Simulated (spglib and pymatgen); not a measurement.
The cell below is in an arbitrary setting: basis, origin, orientation and order of atoms are not standard.

```
CELL_PARAMETERS angstrom
      1.12593    12.80833     3.45725
      4.72637     2.76178    -1.97509
     -1.28271   -10.08493    -8.59782
ATOMIC_POSITIONS crystal
  Nb 0.18718 0.40220 0.37590
  Nb 0.52349 0.73256 0.70923
  Nb 0.01753 0.23852 0.70923
  Nb 0.68718 0.90220 0.37590
  Nb 0.35682 0.56589 0.04256
  Nb 0.85086 0.07185 0.04256
  Ni 0.27051 0.98554 0.70923
  Ni 0.10384 0.81887 0.04256
  S  0.05811 0.86517 0.37758
  S  0.22421 0.36686 0.04369
  S  0.31625 0.60534 0.37421
  S  0.65184 0.93923 0.70979
  S  0.98573 0.26976 0.04369
  S  0.15015 0.77313 0.70811
  S  0.72252 0.53465 0.04200
  S  0.89032 0.03128 0.70979
  S  0.55473 0.70075 0.37421
  S  0.38863 0.19907 0.70811
  S  0.81963 0.43755 0.37758
  S  0.48404 0.10365 0.04200
```

### Question
Determine the space group and list the independent atoms.

### Answer
Hexagonal, point group 622, Pearson symbol hP20; the primitive cell holds 20 atoms. Sites, in one of the equivalent choices of origin:

Space group P6₃22 (No. 182); a = b = 5.8195 Å, c = 11.9753 Å, α = β = 90.00°, γ = 120.00°

| atom | site | symmetry | x | y | z |
|---|---|---|---|---|---|
| Nb | 2a | 32. | 0.0000 | 0.0000 | 0.0000 |
| Nb | 4f | 3.. | 0.6667 | 0.3333 | 0.0030 |
| Ni | 2c | 3.2 | 0.3333 | 0.6667 | 0.2500 |
| S | 12i | 1 | 0.0017 | 0.3339 | 0.1308 |

Coordinates from mp-1173526 of the Materials Project (computed, not measured). Analysis: spglib and pymatgen, 0.01 Å.
